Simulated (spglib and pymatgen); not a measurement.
Sb2O3 structure problem

Here is the system:

```cif
data_O12Sb8
_chemical_formula_sum 'Sb8 O12'
_space_group_name_H-M_alt 'P 1'
_space_group_IT_number 1
_cell_length_a 7.93430
_cell_length_b 7.93430
_cell_length_c 7.93430
_cell_angle_alpha 60.000
_cell_angle_beta 60.000
_cell_angle_gamma 60.000
loop_
_space_group_symop_operation_xyz
  'x, y, z'
loop_
_atom_site_label
_atom_site_type_symbol
_atom_site_fract_x
_atom_site_fract_y
_atom_site_fract_z
_atom_site_occupancy
Sb1 Sb 0.40632 0.86456 0.86456 1
Sb2 Sb 0.38544 0.38544 0.84368 1
Sb3 Sb 0.86456 0.40632 0.86456 1
Sb4 Sb 0.38544 0.38544 0.38544 1
Sb5 Sb 0.86456 0.86456 0.86456 1
Sb6 Sb 0.38544 0.84368 0.38544 1
Sb7 Sb 0.86456 0.86456 0.40632 1
Sb8 Sb 0.84368 0.38544 0.38544 1
O1 O 0.31447 0.31447 0.68553 1
O2 O 0.56447 0.56447 0.93553 1
O3 O 0.68553 0.68553 0.31447 1
O4 O 0.93553 0.93553 0.56447 1
O5 O 0.68553 0.31447 0.31447 1
O6 O 0.93553 0.56447 0.56447 1
O7 O 0.31447 0.68553 0.68553 1
O8 O 0.56447 0.93553 0.93553 1
O9 O 0.31447 0.68553 0.31447 1
O10 O 0.56447 0.93553 0.56447 1
O11 O 0.68553 0.31447 0.68553 1
O12 O 0.93553 0.56447 0.93553 1
```

Problem. What is the symmetry of this crystal? Give space group, standard cell and sites.

Solution. Cubic, point group m-3m, Pearson symbol cF80; the primitive cell holds 20 atoms. Sites, in one of the equivalent choices of origin:

Space group Fd-3m, origin choice 1 (No. 227); a = 11.2208 Å, b = 11.2208 Å, c = 11.2208 Å, α = 90.00°, β = 90.00°, γ = 90.00°

| atom | site | symmetry | x | y | z |
|---|---|---|---|---|---|
| Sb | 32e | .3m | 0.3646 | 0.3646 | 0.3646 |
| O | 48f | 2.mm | 0.0000 | 0.0000 | 0.1855 |

Coordinates from mp-1999 of the Materials Project (computed, not measured). (spglib and pymatgen; tolerance 0.01 Å.)
